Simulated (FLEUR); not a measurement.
```cif
data_dycuge
_symmetry_space_group_name_H-M 'P6_3mc'
_symmetry_Int_Tables_number 186
_cell_length_a 4.2321
_cell_length_b 4.2321
_cell_length_c 7.2032
_cell_angle_alpha 90.000
_cell_angle_beta 90.000
_cell_angle_gamma 120.000
_cell_volume 111.73
loop_
_atom_site_label
_atom_site_type_symbol
_atom_site_symmetry_multiplicity
_atom_site_Wyckoff_symbol
_atom_site_fract_x
_atom_site_fract_y
_atom_site_fract_z
_atom_site_occupancy
Dy1 Dy 2 a 0.00000 0.00000 0.26069 1
Cu1 Cu 2 b 0.33333 0.66667 0.04682 1
Ge1 Ge 2 b 0.66667 0.33333 0.98489 1
_calc_subject 'DyCuGe: which magnetic order is lowest'
_calc_method 'PBE with U = 6 eV on Dy f; all-electron FLAPW, Dirac cores, scalar-relativistic bands (and 1 further level or step)'
_calc_program 'FLEUR MaX-R8.1'
_calc_settings_of_one_run 'kmax 3.6 1/bohr, gmax 10.8 1/bohr, muffin tin radii Dy: 2.8, Cu: 2.29, Ge: 2.29 bohr, lmax Dy: [10, 8], Cu: [8, 6], Ge: [8, 6], hist occupations, smearing width 0.15 eV, mixer Anderson, mixing 0.05, max iterations 120, stop 0.0001 me/bohr³, collinear spin, 10×10×6 k-mesh, double counting FLL, mesh matched on, seeded occupations whole cubic f orbitals, Hund's first rule, starting moments 5 5 0 0 0 0 μB'
_calc_cost '3 runs, 1.6 h in all on 4 MPI ranks of Arm Neoverse V1, shared host (the runs of this entry)'
_calc_notes 'The run is spin-polarised, with a total moment of 10.16 μB a cell. Known weakness: open f shell state may not be lowest. The f shell was seeded by Hund’s rules, so the run need not end in the lowest state; crystal-field states that mix several m can carry less. This is the lowest of 2 finished starts, no proof of the ground state.'
_calc_lowest_state_found 'ferromagnetic (initial ferro ++)'
_calc_largest_site_spin_moment '5.08 μB'
_calc_next_finished_state 'antiferromagnetic, 3.73 meV a seeded atom higher'
_calc_orbital_moment_on_the_atom_of_largest_spin_along_its_spin_spin_orbit_run '4.93 μB'
_calc_spin_plus_orbital_moment 'Dy 9.96 μB'
```

[Logs and program files are shortened in this print: banners, set-up blocks, solver, clock and traceback lines can be left out without a mark of their own.]

[Logs are printed without paths, hosts, clocks, repeated set-up lines and the standing remarks that a program may print on its own settings, such as how far it seeks lower states.]

[Hosts, paths, dates, database ids (printed as entryN), source tags and the programs' standing remarks are cut or masked in the printed files.]

[Where a cell is said to come from a database of computed structures, the database is the Materials Project.]
